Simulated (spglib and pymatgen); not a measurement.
Space group P6₃/mmc (No. 194); a = 5.8614 Å, b = 5.8614 Å, c = 14.4319 Å, α = 90.00°, β = 90.00°, γ = 120.00°

```json
[
 {"atom": "Ba", "site": "4f", "symmetry": "3m.", "x": "0.6667", "y": "0.3333", "z": "0.0900"},
 {"atom": "Ba", "site": "2b", "symmetry": "-6m2", "x": "0.0000", "y": "0.0000", "z": "0.2500"},
 {"atom": "Zn", "site": "2a", "symmetry": "-3m.", "x": "0.0000", "y": "0.0000", "z": "0.0000"},
 {"atom": "Ru", "site": "4f", "symmetry": "3m.", "x": "0.3333", "y": "0.6667", "z": "0.1541"},
 {"atom": "O", "site": "12k", "symmetry": ".m.", "x": "0.1710", "y": "0.3421", "z": "0.0843"},
 {"atom": "O", "site": "6h", "symmetry": "mm2", "x": "0.0317", "y": "0.5159", "z": "0.2500"}
]
```

Task: How many optical modes are there at Γ, of which symmetry, and which show in IR and Raman spectra?

Result: Point group 6/mmm, 30 atoms in the primitive cell, 90 modes. Γ = 5A1g + 2A2g + 6B1g + B2g + 6E1g + 8E2g + A1u + 7A2u + 2B1u + 6B2u + 9E1u + 7E2u. Acoustic: A2u + E1u. IR active: 6A2u + 8E1u. Raman active: 5A1g + 6E1g + 8E2g. Silent: 2A2g + 6B1g + B2g + A1u + 2B1u + 6B2u + 7E2u. (Labels as in phonopy's character tables, standard setting.)

The structure is the DFT-relaxed one (GGA, GGA+U or r2SCAN) of Materials Project entry mp-17137. (spglib and pymatgen; tolerance 0.01 Å.)
